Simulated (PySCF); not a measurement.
Job for PySCF: D3(BJ) and D4 dispersion corrections on PH3 (SMILES P).

```python
from pyscf import gto
from pyscf.dispersion import dftd3, dftd4

mol = gto.M(
    atom='''
    P    -0.46283783   -0.26473773   -0.37226288
    H     0.86824069    0.18492822   -0.52117935
    H    -0.71969000   -0.34559994   -1.76635314
    H    -1.00911237    1.02969466   -0.22386167
    ''',
    basis='def2-svp',
    charge=0, spin=0, verbose=0, max_memory=1800)
d3, d4 = {}, {}
for xc in ['hf', 'pbe', 'blyp', 'revpbe', 'tpss', 'r2scan', 'b3lyp', 'pbe0', 'bhlyp', 'camb3lyp', 'b2plyp']:
    d3[xc] = float(dftd3.DFTD3Dispersion(mol, xc=xc, version='d3bj', atm=False).get_dispersion()['energy'])
    print(f'D3(BJ) {xc:10s} {d3[xc]:14.8f} Eh')
for xc in ['hf', 'pbe', 'blyp', 'revpbe', 'tpss', 'r2scan', 'b3lyp', 'pbe0', 'bhlyp', 'camb3lyp', 'b2plyp']:
    d4[xc] = float(dftd4.DFTD4Dispersion(mol, xc={'camb3lyp': 'cam-b3lyp'}.get(xc, xc), atm=True).get_dispersion()['energy'])
    print(f'D4     {xc:10s} {d4[xc]:14.8f} Eh')
```

Program output:

```
D3(BJ) hf            -0.01591416 Eh
D3(BJ) pbe           -0.00136924 Eh
D3(BJ) blyp          -0.00295799 Eh
D3(BJ) revpbe        -0.00377422 Eh
D3(BJ) tpss          -0.00167896 Eh
D3(BJ) r2scan        -0.00032877 Eh
D3(BJ) b3lyp         -0.00239548 Eh
D3(BJ) pbe0          -0.00112221 Eh
D3(BJ) bhlyp         -0.00184712 Eh
D3(BJ) camb3lyp      -0.00095155 Eh
D3(BJ) b2plyp        -0.00106234 Eh
D4     hf            -0.00481786 Eh
D4     pbe           -0.00107922 Eh
D4     blyp          -0.00255109 Eh
D4     revpbe        -0.00425445 Eh
D4     tpss          -0.00147008 Eh
D4     r2scan        -0.00024122 Eh
D4     b3lyp         -0.00175266 Eh
D4     pbe0          -0.00087557 Eh
D4     bhlyp         -0.00117990 Eh
D4     camb3lyp      -0.00086045 Eh
D4     b2plyp        -0.00073789 Eh
```

The run finished.

Cost: around 0.020 core-seconds (rough).
